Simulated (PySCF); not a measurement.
Gas-phase reaction: BHCl2 + HCl ⇌ BCl3 + H2

Method: PySCF energies plus ideal-gas RRHO corrections (1 bar). † marks an energy on the PBE0/def2-TZVP geometry and frequencies; other levels use their own. MP2 and CCSD(T) freeze the core. 6-31G* has spherical d functions here. All species are closed-shell singlets. MP2 isn't extrapolated to the basis-set limit. CCSD(T) isn't extrapolated to the basis-set limit.

MP2/def2-TZVPP† gives ΔH°(298 K) = -69 kJ.

Problem. What do HF/6-31G*, r2SCAN/def2-TZVP†, CCSD(T)/def2-TZVPP† give?

Solution. HF/6-31G*: -47 kJ; r2SCAN/def2-TZVP†: -71 kJ; CCSD(T)/def2-TZVPP†: -58 kJ. For scale, ΔH°(298 K) is -69 kJ at this level, -65 kJ at ωB97M-V/def2-TZVP†, and runs from -77 to 3 kJ over the 20 levels computed.
